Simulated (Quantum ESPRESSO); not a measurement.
Quantum ESPRESSO run on C (R-3m, 2 atoms in the cell): self-consistent single point.

Level of theory: PBE, GBRV 1.5 ultrasoft (PBE) pseudopotentials (plane waves; Quantum ESPRESSO).

```yaml
crystal:
  lattice:
    - [1.26743, -0.73175, 2.06971]
    - [0.00000, 1.46350, 2.06971]
    - [-1.26743, -0.73175, 2.06971]
  atoms:
    - { symbol: C, position: [0.00805, 0.00805, 0.00805] }
    - { symbol: C, position: [0.25000, 0.25000, 0.25000] }
```

Reference input (self-consistent single point, DFT, PBE, plane waves, GBRV 1.5 ultrasoft (PBE) pseudopotentials): ecutwfc = 40 Ry; ecutrho = 200 Ry; occupations = smearing; smearing = fd; degauss = 0.000734986 Ry; potentials = {C: c_pbe_v1.2.uspp.F.UPF}; K_POINTS = automatic 12 12 12 0 0 0; conv_thr = 1e-10 Ry. This run's input differs from it in these lines:

```diff
@@ -21,3 +21,3 @@
 &ELECTRONS
- conv_thr = 1e-10
+ conv_thr = 7.3e-03
 /
```

The program printed (abridged):

```
     Self-consistent Calculation

     iteration #  1     ecut=    40.00 Ry     beta= 0.70

     total energy              =     -22.95034257 Ry
     estimated scf accuracy    <       0.11119925 Ry

     iteration #  2     ecut=    40.00 Ry     beta= 0.70
     End of self-consistent calculation

     Number of k-points >= 100: set verbosity='high' to print the bands.

     the Fermi energy is    15.5714 ev

!    total energy              =     -22.95721445 Ry
     estimated scf accuracy    <       0.00261666 Ry
     smearing contrib. (-TS)   =       0.00000000 Ry
     internal energy E=F+TS    =     -22.95721445 Ry

     convergence has been achieved in   2 iterations

     Forces acting on atoms (cartesian axes, Ry/au):

     atom    1 type  1   force =    -0.00000000   -0.00000000   -0.07450831
     atom    2 type  1   force =     0.00000000    0.00000000    0.07450831

     Total force =     0.105371     Total SCF correction =     0.001220

          total   stress  (Ry/bohr**3)                   (kbar)     P=        5.84
  -0.00001838   0.00000000   0.00000000           -2.70        0.00        0.00
  -0.00000000  -0.00001838  -0.00000000           -0.00       -2.70       -0.00
   0.00000000  -0.00000000   0.00015588            0.00       -0.00       22.93

   JOB DONE.
```

The run converged in 2 iterations. Against the reference run the free energy goes up by 2.4 meV/atom, the pressure goes from -4.20 to 0.58 GPa, the largest force goes from 1.974 to 1.916 eV/Å and the gap on the mesh goes from 3.643 to 3.686 eV.

The starting cell has typed, rounded lattice constants, without a prior relaxation at this level. Its lattice was rescaled by up to half a per cent. One atom was moved a little off its site on purpose. Forces in this geometry exceed 1 eV/Å.
